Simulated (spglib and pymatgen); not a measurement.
```cif
data_Mn4Pr4Si8
_chemical_formula_sum 'Pr4 Mn4 Si8'
_space_group_name_H-M_alt 'Cmcm'
_space_group_IT_number 63
_space_group_name_Hall '-C 2c 2'
_cell_length_a 4.08730
_cell_length_b 17.63839
_cell_length_c 3.98869
_cell_angle_alpha 90.000
_cell_angle_beta 90.000
_cell_angle_gamma 90.000
loop_
_atom_site_label
_atom_site_type_symbol
_atom_site_symmetry_multiplicity
_atom_site_Wyckoff_symbol
_atom_site_fract_x
_atom_site_fract_y
_atom_site_fract_z
_atom_site_occupancy
Pr1 Pr 4 c 0.00000 0.10193 0.25000 1
Mn1 Mn 4 c 0.00000 0.24967 0.75000 1
Si1 Si 4 c 0.00000 0.32114 0.25000 1
Si2 Si 4 c 0.00000 0.46334 0.25000 1
```

Problem. Which lines does a powder of this crystal give with Co Kα radiation (λ = 1.79026 Å)?

Solution. Simulated powder pattern, Co Kα, λ = 1.79026 Å (kinematic, ideal powder, no thermal factors, no anomalous dispersion; the 30 strongest lines at most, above 1 %, up to 2θ = 90°):

```csv
2θ (°),d (Å),I/Imax (%),hkl
23.42,4.410,5.7,(040)
25.98,3.982,20,(110)
28.52,3.634,30,(021)
30.94,3.356,4.7,(130)
35.23,2.958,13,(041)
35.46,2.940,16,(060)
37.04,2.818,12,(111)
39.17,2.671,42,(150)
40.80,2.568,100,(131)
44.45,2.366,17,(061)
47.58,2.219,5.0,(151)
47.91,2.205,2.5,(080)
51.95,2.044,20,(200)
53.34,1.994,18,(002)
55.28,1.930,15,(081)
60.26,1.783,4.4,(112)
60.33,1.781,8.1,(221)
60.87,1.767,9.8,(190)
64.33,1.681,4.5,(241)
64.48,1.678,5.7,(260)
65.69,1.650,5.4,(062)
67.29,1.616,8.0,(191)
68.14,1.598,17,(152)
70.72,1.547,8.8,(261)
77.68,1.427,12,(202)
79.29,1.403,11,(281)
79.63,1.398,9.5,(1 11 1)
85.18,1.323,8.1,(192)
88.40,1.284,4.9,(262)
89.55,1.271,4.4,(350)
```

The structure is the DFT-relaxed one (GGA, GGA+U or r2SCAN) of Materials Project entry mp-1080530. Worked out with spglib and pymatgen to 0.01 Å.
